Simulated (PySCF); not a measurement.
Gas-phase reaction: CCl4 = 4 Cl + C

Computed with PySCF (xtb for GFN2) and rigid-rotor harmonic-oscillator thermochemistry at 1 bar. Table values come from the NASA 1993 polynomials. † marks an energy on the PBE0/def2-TZVP geometry and frequencies; other levels use their own. MP2 and CCSD(T) freeze the core. Open shells (unrestricted): Cl (multiplicity 2, electronic degeneracy 6), C (multiplicity 3, electronic degeneracy 9); the rest are closed-shell singlets. GFN2 has no spin-polarisation term. Spin-orbit splitting is ignored; it lowers the true energy and changes the entropy of Cl, C. MP2 isn't extrapolated to the basis-set limit; its ΔH°(298 K) is 1232.4 kJ in def2-SVP and 1338.1 kJ in def2-TZVPP. CCSD(T) isn't extrapolated to the basis-set limit; its ΔH°(298 K) is 1156.7 kJ in def2-SVP and 1233.6 kJ in def2-TZVPP. The harmonic model lacks anharmonicity and excited electronic states, which grow with temperature; levels with a mode under 35 cm⁻¹ are left out.

log10 K (1 bar standard state):

```csv
T (K),table,CCSD(T)/def2-TZVPP†,GFN2-xTB,MP2/def2-SVP†,MP2/def2-TZVPP†,PBE/def2-TZVP†
500,-108.9,-101.5,-136.4,-101.4,-112.4,-117.4
800,-57.8,-53.1,-75.1,-53.0,-59.9,-63.0
1000,-40.8,-36.9,-54.6,-36.9,-42.4,-44.8
1200,-29.4,-26.1,-41.0,-26.1,-30.7,-32.7
1600,-15.2,-12.7,-24.0,-12.6,-16.1,-17.6
```
Ten kJ in ΔG° is worth 1.04 decades in K at 500 K and 0.33 at 1600 K.
